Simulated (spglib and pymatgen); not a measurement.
Data:

```yaml
crystal:
  lattice:
    - [6.07598, 0.00000, 0.00000]
    - [0.00000, 6.07598, 0.00000]
    - [0.00000, 0.00000, 8.51564]
  atoms:
    - { symbol: Ti, position: [0.50000, 0.23928, 0.00000] }
    - { symbol: Ti, position: [0.76072, 0.50000, 0.25000] }
    - { symbol: Ti, position: [0.50000, 0.76072, 0.50000] }
    - { symbol: Ti, position: [0.23928, 0.50000, 0.75000] }
    - { symbol: Zn, position: [0.25276, 0.25276, 0.37500] }
    - { symbol: Zn, position: [0.74724, 0.25276, 0.62500] }
    - { symbol: Zn, position: [0.74724, 0.74724, 0.87500] }
    - { symbol: Zn, position: [0.25276, 0.74724, 0.12500] }
    - { symbol: Zn, position: [0.00000, 0.24489, 0.00000] }
    - { symbol: Zn, position: [0.75511, 0.00000, 0.25000] }
    - { symbol: Zn, position: [0.00000, 0.75511, 0.50000] }
    - { symbol: Zn, position: [0.24489, 0.00000, 0.75000] }
    - { symbol: O, position: [0.97386, 0.73428, 0.24933] }
    - { symbol: O, position: [0.26572, 0.97386, 0.49933] }
    - { symbol: O, position: [0.02614, 0.26572, 0.74933] }
    - { symbol: O, position: [0.73428, 0.02614, 0.99933] }
    - { symbol: O, position: [0.97386, 0.26572, 0.25067] }
    - { symbol: O, position: [0.26572, 0.02614, 0.00067] }
    - { symbol: O, position: [0.02614, 0.73428, 0.75067] }
    - { symbol: O, position: [0.73428, 0.97386, 0.50067] }
    - { symbol: O, position: [0.51422, 0.26633, 0.23197] }
    - { symbol: O, position: [0.73367, 0.51422, 0.48197] }
    - { symbol: O, position: [0.48578, 0.73367, 0.73197] }
    - { symbol: O, position: [0.26633, 0.48578, 0.98197] }
    - { symbol: O, position: [0.51422, 0.73367, 0.26803] }
    - { symbol: O, position: [0.73367, 0.48578, 0.01803] }
    - { symbol: O, position: [0.48578, 0.26633, 0.76803] }
    - { symbol: O, position: [0.26633, 0.51422, 0.51803] }
```

**Question.** Determine the space group and list the independent atoms.

**Answer.** Tetragonal, point group 422, Pearson symbol tP28; the primitive cell holds 28 atoms. Sites, in one of the equivalent choices of origin:

Space group P4₁22 (No. 91); a = 6.0760 Å, b = 6.0760 Å, c = 8.5156 Å, α = 90.00°, β = 90.00°, γ = 90.00°

| atom | site | symmetry | x | y | z |
|---|---|---|---|---|---|
| Ti | 4b | .2. | 0.5000 | 0.7607 | 0.5000 |
| Zn | 4c | ..2 | 0.2528 | 0.2528 | 0.3750 |
| Zn | 4a | .2. | 0.0000 | 0.2449 | 0.0000 |
| O | 8d | 1 | 0.2657 | 0.0261 | 0.0007 |
| O | 8d | 1 | 0.5142 | 0.2663 | 0.2320 |

Coordinates from mp-542737 of the Materials Project (computed, not measured). Worked out with spglib and pymatgen to 0.01 Å.
